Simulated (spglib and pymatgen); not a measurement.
Space group Pa-3 (No. 205); a = 5.7663 Å, b = 5.7663 Å, c = 5.7663 Å, α = 90.00°, β = 90.00°, γ = 90.00°

| atom | site | symmetry | x | y | z |
|---|---|---|---|---|---|
| Fe | 4a | .-3. | 0.0000 | 0.0000 | 0.0000 |
| Se | 8c | .3. | 0.3773 | 0.3773 | 0.3773 |

Problem. Which lines does a powder of this crystal give with Fe Kα radiation (λ = 1.93735 Å)?

Solution. Simulated powder pattern, Fe Kα, λ = 1.93735 Å (kinematic, ideal powder, no thermal factors, no anomalous dispersion; the 30 strongest lines at most, above 1 %, up to 2θ = 90°):

```json
[
 {"2θ (°)": "39.26", "d (Å)": "2.883", "I/Imax (%)": "23", "hkl": "(200)"},
 {"2θ (°)": "44.13", "d (Å)": "2.579", "I/Imax (%)": "100", "hkl": "(210)"},
 {"2θ (°)": "48.60", "d (Å)": "2.354", "I/Imax (%)": "78", "hkl": "(211)"},
 {"2θ (°)": "56.74", "d (Å)": "2.039", "I/Imax (%)": "14", "hkl": "(220)"},
 {"2θ (°)": "67.72", "d (Å)": "1.739", "I/Imax (%)": "60", "hkl": "(311)"},
 {"2θ (°)": "71.17", "d (Å)": "1.665", "I/Imax (%)": "4.5", "hkl": "(222)"},
 {"2θ (°)": "74.56", "d (Å)": "1.599", "I/Imax (%)": "25", "hkl": "(302)"},
 {"2θ (°)": "77.89", "d (Å)": "1.541", "I/Imax (%)": "41", "hkl": "(321)+(312)"},
 {"2θ (°)": "84.44", "d (Å)": "1.442", "I/Imax (%)": "7.3", "hkl": "(400)"}
]
```

Structure: Materials Project mp-1103177, relaxed with DFT. Analysis: spglib and pymatgen, 0.01 Å.
